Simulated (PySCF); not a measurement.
Gas-phase reaction: 3 BH₂Cl → 2 BH + 4 H + BCl₃

Computed with PySCF and rigid-rotor harmonic-oscillator thermochemistry at 1 bar. † marks an energy on the PBE0/def2-TZVP geometry and frequencies; other levels use their own. 6-31G* has spherical d functions here. Open shells (unrestricted): H (multiplicity 2); the rest are closed-shell singlets. B3LYP is the form with VWN-RPA correlation. BH₂Cl: computed as isolated molecules; such fragments, hydroxides, amides, oligomers or adducts are transient or little studied in the gas. The harmonic model lacks anharmonicity and excited electronic states, which grow with temperature; levels with a mode under 35 cm⁻¹ are left out.

```json
[
 {"level": "B3LYP/def2-TZVP†", "ΔE electronic, kJ": "1729", "ΔH°(298 K), kJ": "1636", "ΔS°(298 K), J/K": "389", "ΔG°(1000 K), kJ": "1214"},
 {"level": "HF/6-31G*", "ΔE electronic, kJ": "1495", "ΔH°(298 K), kJ": "1394", "ΔS°(298 K), J/K": "388", "ΔG°(1000 K), kJ": "973"},
 {"level": "M06-2X/def2-TZVP†", "ΔE electronic, kJ": "1705", "ΔH°(298 K), kJ": "1612", "ΔS°(298 K), J/K": "389", "ΔG°(1000 K), kJ": "1190"},
 {"level": "PBE/def2-SVP", "ΔE electronic, kJ": "1692", "ΔH°(298 K), kJ": "1603", "ΔS°(298 K), J/K": "389", "ΔG°(1000 K), kJ": "1182"},
 {"level": "PBE/def2-TZVP†", "ΔE electronic, kJ": "1698", "ΔH°(298 K), kJ": "1605", "ΔS°(298 K), J/K": "389", "ΔG°(1000 K), kJ": "1183"},
 {"level": "PBE0/def2-QZVP†", "ΔE electronic, kJ": "1709", "ΔH°(298 K), kJ": "1616", "ΔS°(298 K), J/K": "389", "ΔG°(1000 K), kJ": "1194"},
 {"level": "r2SCAN/def2-TZVP†", "ΔE electronic, kJ": "1736", "ΔH°(298 K), kJ": "1643", "ΔS°(298 K), J/K": "389", "ΔG°(1000 K), kJ": "1221"}
]
```
ΔH° is lowest at HF/6-31G* and highest at r2SCAN/def2-TZVP†. No reference value is set beside these.
